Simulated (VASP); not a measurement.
# Which magnetic order does AlV2C take?, part 4 of 4

Wanted: the lowest of several collinear orders of AlV2C. The start is a computed cell from the Materials Project.

VASP 6.6.1, plane waves and PAW; the level of theory is named at each step.

Still holding for the runs below: The k-mesh is coarse for a metal. A U on the itinerant d states of such a compound is hard to justify; it moves the bands at the Fermi level.

So far, largest spin moment in the PAW sphere (μB): step 2 (magnetic order, start order fm, signs ++++) 0.156; step 4 (magnetic order, start order AFM 2, signs ++--) 0.265; step 6 (magnetic order, start order ferri 4, signs +++-) 0.157.

### 8. No spin polarisation

This step: PBEsol, DFT+U (V d 2 eV), no spin polarisation; plane waves and PAW (V, Al, C) (VASP 6.6.1).

A run without spin shows what magnetism as such gains.

Input file INCAR:

```
SYSTEM = AlV2C
PREC = Normal
ENCUT = 480
EDIFF = 1E-06
NELM = 150
ISMEAR = 0
SIGMA = 0.05
LREAL = .FALSE.
ALGO = Normal
GGA = PS
NBANDS = 25
LDAU = .TRUE.
LDAUTYPE = 2
LDAUL = 2 -1 -1
LDAUU = 2 0 0
LDAUJ = 0 0 0
LDAUPRINT = 1
LASPH = .TRUE.
LMAXMIX = 4
LORBIT = 11
LWAVE = .FALSE.
LCHARG = .FALSE.
AMIX = 0.2
BMIX = 1E-04
AMIX_MAG = 0.8
BMIX_MAG = 1E-04
```

Input file POSCAR:

```
AlV2C
1.0
    2.8875990726      0.0000000000      0.0000000000
   -1.4437995363      2.5007341528      0.0000000000
    0.0000000000      0.0000000000     13.1048231100
V Al C
4 2 2
Direct
    0.3333333333      0.6666666667      0.9136157800
    0.6666666667      0.3333333333      0.0863842200
    0.6666666667      0.3333333333      0.4136157800
    0.3333333333      0.6666666667      0.5863842200
    0.6666666667      0.3333333333      0.7500000000
    0.3333333333      0.6666666667      0.2500000000
    0.0000000000      0.0000000000      0.5000000000
    0.0000000000      0.0000000000      0.0000000000
```

Input file KPOINTS:

```
Automatic mesh
0
Gamma
7 7 2
0 0 0
```

PAW data sets: V, Al and C (PBE family, release 64).

Run with:

```console
$ mpirun -np 1 vasp_std
```

Output:

```text
[... set-up lines as in an earlier step ...]
 entering main loop
       N       E                     dE             d eps       ncg     rms          rms(c)
DAV:   1     0.228125187017E+03    0.22813E+03   -0.11593E+04   800   0.136E+03
DAV:   2    -0.199727519384E+02   -0.24810E+03   -0.23569E+03   800   0.310E+02
DAV:   3    -0.745124852562E+02   -0.54540E+02   -0.52171E+02  1360   0.144E+02
DAV:   4    -0.781703474489E+02   -0.36579E+01   -0.36281E+01  1344   0.463E+01
DAV:   5    -0.782594374594E+02   -0.89090E-01   -0.88970E-01  1326   0.782E+00    0.471E+01
DAV:   6    -0.623413865943E+02    0.15918E+02   -0.51139E+01  1264   0.707E+01    0.174E+01
DAV:   7    -0.611786052182E+02    0.11628E+01   -0.15806E+01  1328   0.335E+01    0.548E+00
DAV:   8    -0.609689621486E+02    0.20964E+00   -0.93805E-01  1270   0.857E+00    0.464E+00
DAV:   9    -0.609279935114E+02    0.40969E-01   -0.14668E+00  1306   0.650E+00    0.180E+00
DAV:  10    -0.608624315578E+02    0.65562E-01   -0.39715E-01  1274   0.520E+00    0.581E-01
DAV:  11    -0.608644947743E+02   -0.20632E-02   -0.29668E-02  1241   0.164E+00    0.438E-01
DAV:  12    -0.608675912692E+02   -0.30965E-02   -0.33396E-02  1312   0.911E-01    0.264E-01
DAV:  13    -0.608671121682E+02    0.47910E-03   -0.14119E-03  1210   0.374E-01    0.216E-01
DAV:  14    -0.608658753602E+02    0.12368E-02   -0.62355E-03  1360   0.421E-01    0.593E-02
DAV:  15    -0.608658989293E+02   -0.23569E-04   -0.68752E-04  1325   0.228E-01    0.330E-02
DAV:  16    -0.608659047277E+02   -0.57984E-05   -0.32661E-05  1283   0.423E-02    0.285E-02
DAV:  17    -0.608658852882E+02    0.19439E-04   -0.60109E-05  1308   0.455E-02    0.898E-03
DAV:  18    -0.608658852225E+02    0.65689E-07   -0.17086E-05  1314   0.356E-02    0.467E-03
DAV:  19    -0.608658849443E+02    0.27825E-06   -0.49554E-07   620   0.812E-03
   1 F= -.60865885E+02 E0= -.60860468E+02  d E =-.108335E-01
```

Wall time 19 s (1 MPI rank of Intel Xeon 6975P-C (Granite Rapids), shared host); peak memory 0.16 GiB.

Parts of OUTCAR (step 8):

```text
   k-points           NKPTS =     16   k-points in BZ     NKDIM =     16   number of bands    NBANDS=     25

   NELECT =      34.0000    total number of electrons

atom =   1  type =  1  l = 2

 onsite density matrix

spin component  1

  0.3600 -0.0000 -0.0000  0.0749  0.0000
 -0.0000  0.4100 -0.0000 -0.0000  0.0749
 -0.0000 -0.0000  0.3334 -0.0000 -0.0000
  0.0749 -0.0000 -0.0000  0.4100 -0.0000
  0.0000  0.0749 -0.0000 -0.0000  0.3600

spin component  2

 occupancies and eigenvectors

  o =  0.3060  v =  0.0000  0.5844 -0.0000 -0.0000 -0.8115  0.0000  0.0000  0.0000  0.0000  0.0000      0.0000  0.0000  0.0000  0.0000  0.0000  0.0000  0.0000  0.0000  0.0000  0.0000
  o =  0.3060  v =  0.0000  0.0000  0.0000  0.0000  0.0000  0.0000  0.5844 -0.0000 -0.0000 -0.8115      0.0000  0.0000  0.0000  0.0000  0.0000  0.0000  0.0000  0.0000  0.0000  0.0000
  o =  0.3060  v =  0.0000  0.0000  0.0000  0.0000  0.0000  0.8115 -0.0000  0.0000 -0.5844  0.0000      0.0000  0.0000  0.0000  0.0000  0.0000  0.0000  0.0000  0.0000  0.0000  0.0000
  o =  0.3060  v =  0.8115 -0.0000  0.0000 -0.5844  0.0000  0.0000  0.0000  0.0000  0.0000  0.0000      0.0000  0.0000  0.0000  0.0000  0.0000  0.0000  0.0000  0.0000  0.0000  0.0000
  o =  0.3334  v = -0.0000  0.0000  1.0000  0.0000 -0.0000  0.0000  0.0000  0.0000  0.0000  0.0000      0.0000  0.0000  0.0000  0.0000  0.0000  0.0000  0.0000  0.0000  0.0000  0.0000
  o =  0.3334  v =  0.0000  0.0000  0.0000  0.0000  0.0000 -0.0000  0.0000  1.0000  0.0000 -0.0000      0.0000  0.0000  0.0000  0.0000  0.0000  0.0000  0.0000  0.0000  0.0000  0.0000
  o =  0.4640  v =  0.0000 -0.8115  0.0000  0.0000 -0.5844  0.0000  0.0000  0.0000  0.0000  0.0000      0.0000  0.0000  0.0000  0.0000  0.0000  0.0000  0.0000  0.0000  0.0000  0.0000
  o =  0.4640  v =  0.0000  0.0000  0.0000  0.0000  0.0000  0.0000 -0.8115  0.0000  0.0000 -0.5844      0.0000  0.0000  0.0000  0.0000  0.0000  0.0000  0.0000  0.0000  0.0000  0.0000
  o =  0.4640  v = -0.5844 -0.0000  0.0000 -0.8115 -0.0000  0.0000  0.0000  0.0000  0.0000  0.0000      0.0000  0.0000  0.0000  0.0000  0.0000  0.0000  0.0000  0.0000  0.0000  0.0000
  o =  0.4640  v =  0.0000  0.0000  0.0000  0.0000  0.0000 -0.5844 -0.0000  0.0000 -0.8115 -0.0000      0.0000  0.0000  0.0000  0.0000  0.0000  0.0000  0.0000  0.0000  0.0000  0.0000

atom =   2  type =  1  l = 2

 onsite density matrix

spin component  1

spin component  2

 occupancies and eigenvectors

  o =  0.3060  v =  0.0000  0.5844 -0.0000  0.0000 -0.8115  0.0000  0.0000  0.0000  0.0000  0.0000      0.0000  0.0000  0.0000  0.0000  0.0000  0.0000  0.0000  0.0000  0.0000  0.0000
  o =  0.3060  v =  0.0000  0.0000  0.0000  0.0000  0.0000  0.0000  0.5844 -0.0000  0.0000 -0.8115      0.0000  0.0000  0.0000  0.0000  0.0000  0.0000  0.0000  0.0000  0.0000  0.0000
  o =  0.3060  v =  0.0000  0.0000  0.0000  0.0000  0.0000 -0.8115  0.0000 -0.0000  0.5844  0.0000      0.0000  0.0000  0.0000  0.0000  0.0000  0.0000  0.0000  0.0000  0.0000  0.0000
  o =  0.3060  v = -0.8115  0.0000 -0.0000  0.5844  0.0000  0.0000  0.0000  0.0000  0.0000  0.0000      0.0000  0.0000  0.0000  0.0000  0.0000  0.0000  0.0000  0.0000  0.0000  0.0000
  o =  0.3334  v =  0.0000  0.0000  0.0000  0.0000  0.0000  0.0000 -0.0000 -1.0000 -0.0000  0.0000      0.0000  0.0000  0.0000  0.0000  0.0000  0.0000  0.0000  0.0000  0.0000  0.0000
  o =  0.3334  v =  0.0000 -0.0000 -1.0000 -0.0000  0.0000  0.0000  0.0000  0.0000  0.0000  0.0000      0.0000  0.0000  0.0000  0.0000  0.0000  0.0000  0.0000  0.0000  0.0000  0.0000
  o =  0.4640  v =  0.0000 -0.8115  0.0000  0.0000 -0.5844  0.0000  0.0000  0.0000  0.0000  0.0000      0.0000  0.0000  0.0000  0.0000  0.0000  0.0000  0.0000  0.0000  0.0000  0.0000
  o =  0.4640  v =  0.0000  0.0000  0.0000  0.0000  0.0000  0.0000 -0.8115  0.0000  0.0000 -0.5844      0.0000  0.0000  0.0000  0.0000  0.0000  0.0000  0.0000  0.0000  0.0000  0.0000
[...]
o =  0.4640  v =  0.0000  0.0000  0.0000  0.0000  0.0000 -0.5844 -0.0000 -0.0000  0.8115  0.0000      0.0000  0.0000  0.0000  0.0000  0.0000  0.0000  0.0000  0.0000  0.0000  0.0000

atom =   4  type =  1  l = 2

 onsite density matrix

spin component  1

  0.3600  0.0000 -0.0000 -0.0749  0.0000
  0.0000  0.4100  0.0000 -0.0000 -0.0749
 -0.0000  0.0000  0.3334  0.0000 -0.0000
 -0.0749 -0.0000  0.0000  0.4100 -0.0000
  0.0000 -0.0749 -0.0000 -0.0000  0.3600

spin component  2

 occupancies and eigenvectors

  o =  0.3060  v =  0.0000  0.5844  0.0000  0.0000  0.8115  0.0000  0.0000  0.0000  0.0000  0.0000      0.0000  0.0000  0.0000  0.0000  0.0000  0.0000  0.0000  0.0000  0.0000  0.0000
  o =  0.3060  v =  0.0000  0.0000  0.0000  0.0000  0.0000  0.0000  0.5844  0.0000  0.0000  0.8115      0.0000  0.0000  0.0000  0.0000  0.0000  0.0000  0.0000  0.0000  0.0000  0.0000
  o =  0.3060  v =  0.0000  0.0000  0.0000  0.0000  0.0000 -0.8115  0.0000 -0.0000 -0.5844  0.0000      0.0000  0.0000  0.0000  0.0000  0.0000  0.0000  0.0000  0.0000  0.0000  0.0000
  o =  0.3060  v = -0.8115  0.0000 -0.0000 -0.5844  0.0000  0.0000  0.0000  0.0000  0.0000  0.0000      0.0000  0.0000  0.0000  0.0000  0.0000  0.0000  0.0000  0.0000  0.0000  0.0000
  o =  0.3334  v =  0.0000  0.0000  0.0000  0.0000  0.0000  0.0000  0.0000 -1.0000  0.0000  0.0000      0.0000  0.0000  0.0000  0.0000  0.0000  0.0000  0.0000  0.0000  0.0000  0.0000
  o =  0.3334  v =  0.0000  0.0000 -1.0000  0.0000  0.0000  0.0000  0.0000  0.0000  0.0000  0.0000      0.0000  0.0000  0.0000  0.0000  0.0000  0.0000  0.0000  0.0000  0.0000  0.0000
  o =  0.4640  v =  0.0000  0.8115  0.0000  0.0000 -0.5844  0.0000  0.0000  0.0000  0.0000  0.0000      0.0000  0.0000  0.0000  0.0000  0.0000  0.0000  0.0000  0.0000  0.0000  0.0000
  o =  0.4640  v =  0.0000  0.0000  0.0000  0.0000  0.0000  0.0000  0.8115  0.0000  0.0000 -0.5844      0.0000  0.0000  0.0000  0.0000  0.0000  0.0000  0.0000  0.0000  0.0000  0.0000
  o =  0.4640  v = -0.5844 -0.0000  0.0000  0.8115 -0.0000  0.0000  0.0000  0.0000  0.0000  0.0000      0.0000  0.0000  0.0000  0.0000  0.0000  0.0000  0.0000  0.0000  0.0000  0.0000
  o =  0.4640  v =  0.0000  0.0000  0.0000  0.0000  0.0000 -0.5844 -0.0000  0.0000  0.8115 -0.0000      0.0000  0.0000  0.0000  0.0000  0.0000  0.0000  0.0000  0.0000  0.0000  0.0000

 E-fermi :   7.5981

 k-point     1 :       0.0000    0.0000    0.0000
  band No.  band energies     occupation
    ...
     14       7.0255      2.00000
     15       7.4534      1.99996
     16       7.4534      1.99996
     17       7.4665      1.99980
     18       7.4665      1.99980
     19       8.0482      0.00000
     20       8.0482      0.00000
     21       8.0881      0.00000
     22       8.0881      0.00000
     23       9.0369      0.00000
    ...

 k-point     2 :       0.1429   -0.0000    0.0000
  band No.  band energies     occupation
    ...
     13       6.6504      2.00000
     14       6.8894      2.00000
     15       6.9268      2.00000
     16       7.2727      2.00000
     17       7.5874      1.23941
     18       7.7371      0.00008
     19       7.7657      0.00000
     20       7.9971      0.00000
     21       8.0372      0.00000
     22       8.0676      0.00000
    ...

  Total        0.0963080      0.0963080     -0.3707308      0.0000000      0.0000000      0.0000000
  in kB        1.6305614      1.6305614     -6.2767335      0.0000000      0.0000000      0.0000000
  external PRESSURE =      -1.0052035 kB  Pullay stress =       0.0000000 kB

 POSITION                                       TOTAL-FORCE (eV/Angst)
 -----------------------------------------------------------------------------------
     -0.00000      1.66716     11.97277         0.000000     -0.000000     -0.085666
      1.44380      0.83358      1.13205        -0.000000      0.000000      0.085666
      1.44380      0.83358      5.42036        -0.000000      0.000000     -0.085666
     -0.00000      1.66716      7.68446         0.000000     -0.000000      0.085666
      1.44380      0.83358      9.82862        -0.000000     -0.000000      0.000000
     -0.00000      1.66716      3.27621        -0.000000      0.000000      0.000000
      0.00000      0.00000      6.55241        -0.000000      0.000000      0.000000
      0.00000      0.00000      0.00000        -0.000000      0.000000      0.000000
 -----------------------------------------------------------------------------------
    total drift:                               -0.000000      0.000000     -0.000000

  FREE ENERGIE OF THE ION-ELECTRON SYSTEM (eV)
  ---------------------------------------------------
  free  energy   TOTEN  =       -60.8658849443 eV

  energy  without entropy=      -60.8550514597  energy(sigma->0) =      -60.86046820

[... 8 parts as in an earlier step ...]

[... 7 further parts left out ...]
```

This run has no spin polarisation, so a moment on V, if there is one, isn't seen.

This step gave:

```
electronic cycles       : 19
free energy (TOTEN)     : -60.8659 eV
energy at zero smearing : -60.8605 eV
Fermi energy            : 7.598 eV
```

Force by atom:

```
atom  x (eV/Å)  y (eV/Å)  z (eV/Å)    size
  V1    0.0000    0.0000   -0.0857  0.0857
  V2    0.0000    0.0000    0.0857  0.0857
  V3    0.0000    0.0000   -0.0857  0.0857
  V4    0.0000    0.0000    0.0857  0.0857
 Al5    0.0000    0.0000    0.0000  0.0000
 Al6    0.0000    0.0000    0.0000  0.0000
  C7    0.0000    0.0000    0.0000  0.0000
  C8    0.0000    0.0000    0.0000  0.0000
```

Energy at zero smearing: -60.86047 eV.

### 9. Summary

This step: collinear magnetic orders, PBEsol, DFT+U (V d 2 eV); plane waves and PAW (VASP 6.6.1).

Derived from the runs above.

This step gave:

| Quantity | Value |
| --- | --- |
| mean moment in the lowest run | 0.156 μB |

Orders, by row:

```
  order  signs  energy above the lowest (meV/magnetic atom)  total moment (μB)  mean moment on carriers (μB)  gap on the mesh (eV)  signs at the end, of the atoms given a moment
     fm   ++++                                            0             0.6378                         0.156                     0                                           ++++
  afm 1   +-+-                                         1.94                  0                             0                     0                                           ----
  afm 2   ++--                                         3.13                  0                         0.265                     0                                           ++--
  afm 3   +--+                                         1.94                  0                             0                     0                                           ----
ferri 4   +++-                                            0             0.6385                         0.156                     0                                           ++++
     nm                                                1.94                  0                             0                     0                                              -
```

### 10. Outcome

```json
{
  "mean moment in the lowest run": "0.156 μB"
}
```

**Reading.** The lowest run started as fm and holds 0.16 μB on average over the atoms that were given a moment; the next state, from afm 1, lies 1.9 meV a magnetic atom higher, and it lost its moments on the way, so it is no antiferromagnet. The starts fm and ferri 4 ended within 0.5 meV of each other, with moments of like size, so they probably reached one state. It ends with the signs ++++ and a net moment of 0.64 μB a cell: the moments given at the start all parallel. The starts afm 1, afm 3 and ferri 4 ended with other signs than typed, or lost moments. On this k mesh the moments and energy differences of a metal are not converged, and no denser mesh was tried, so the order found is tentative. No other collinear orders were tried, and their comparison leaves spin-orbit coupling out.

[Lines on the potential files, build, host, timing and source positions are cut from VASP's logs without a mark.]

[Logs are printed without paths, hosts, clocks, repeated set-up lines and the standing remarks that a program may print on its own settings, such as how far it seeks lower states.]

[Hosts, paths, dates, database ids (printed as entryN), source tags and the programs' standing remarks are cut or masked in the printed files.]

[In band tables of VASP the shares of atoms and orbitals are scaled to a sum of 1 inside the atoms' spheres.]

[Runs that stopped without an error message from VASP are left out.]
